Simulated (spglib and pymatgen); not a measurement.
```cif
data_S6Se2W4
_chemical_formula_sum 'W4 Se2 S6'
_space_group_name_H-M_alt 'P3m1'
_space_group_IT_number 156
_space_group_name_Hall 'P 3 -2"'
_cell_length_a 3.21517
_cell_length_b 3.21517
_cell_length_c 35.12253
_cell_angle_alpha 90.000
_cell_angle_beta 90.000
_cell_angle_gamma 120.000
loop_
_atom_site_label
_atom_site_type_symbol
_atom_site_symmetry_multiplicity
_atom_site_Wyckoff_symbol
_atom_site_fract_x
_atom_site_fract_y
_atom_site_fract_z
_atom_site_occupancy
W1 W 1 a 0.00000 0.00000 0.09480 1
W2 W 1 a 0.00000 0.00000 0.46920 1
W3 W 1 b 0.33333 0.66667 0.28180 1
W4 W 1 b 0.33333 0.66667 0.65720 1
Se1 Se 1 a 0.00000 0.00000 0.70560 1
Se2 Se 1 a 0.00000 0.00000 0.60870 1
S1 S 1 a 0.00000 0.00000 0.32600 1
S2 S 1 b 0.33333 0.66667 0.05070 1
S3 S 1 b 0.33333 0.66667 0.42510 1
S4 S 1 b 0.33333 0.66667 0.13890 1
S5 S 1 b 0.33333 0.66667 0.51330 1
S6 S 1 a 0.00000 0.00000 0.23770 1
```

Problem. How many optical modes are there at Γ, of which symmetry, and which show in IR and Raman spectra?

Solution. Point group 3m, 12 atoms in the primitive cell, 36 modes. Γ = 12A1 + 12E. Acoustic: A1 + E. IR active: 11A1 + 11E. Raman active: 11A1 + 11E. Silent: none. (Labels as in phonopy's character tables, standard setting.)

Coordinates from mp-1028487 of the Materials Project (computed, not measured). By spglib and pymatgen, symprec 0.01 Å.
